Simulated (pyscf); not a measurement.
PySCF, gas phase, ωB97X-D3(BJ)/def2-SVP geometries.

SMILES: [SiH3][SiH2][GeH2][GeH3]
```xyz
14

Si    -1.5267    -1.2091    -2.1702
Si     0.6475    -0.3624    -2.2072
Ge     0.7602     1.3120    -0.5385
Ge    -0.2735     0.4278     1.4449
H     -1.7461    -1.9136    -0.8721
H     -2.5006    -0.0810    -2.2669
H     -1.7764    -2.1654    -3.2881
H      0.9855     0.1827    -3.5560
H      1.6115    -1.4540    -1.8736
H      2.2117     1.7289    -0.2479
H     -0.0170     2.5577    -0.9987
H     -1.7802     0.2506     1.1957
H     -0.0783     1.3579     2.6523
H      0.3271    -0.9485     1.7760
```

**Question.** What is the homolytic dissociation enthalpy (298 K, ωB97M-D3(BJ)/def2-TZVP) of the Ge–Si bond of H₃Si–SiH₂–GeH₂–GeH₃, to •H₂Si–SiH₃ + •H₂Ge–GeH₃?

**Answer.** Ge–Si to •H₂Si–SiH₃ + •H₂Ge–GeH₃: 69.5 kcal/mol. The 7 functionals that were run give +64.5 (M06-2X) to +76.1 kcal/mol (ωB97X-D3(BJ)). Other isomers of •H₂Si–SiH₃, •H₂Ge–GeH₃ were not searched in full and may lie lower. Elements up to Kr have no core potential and no relativistic terms here.
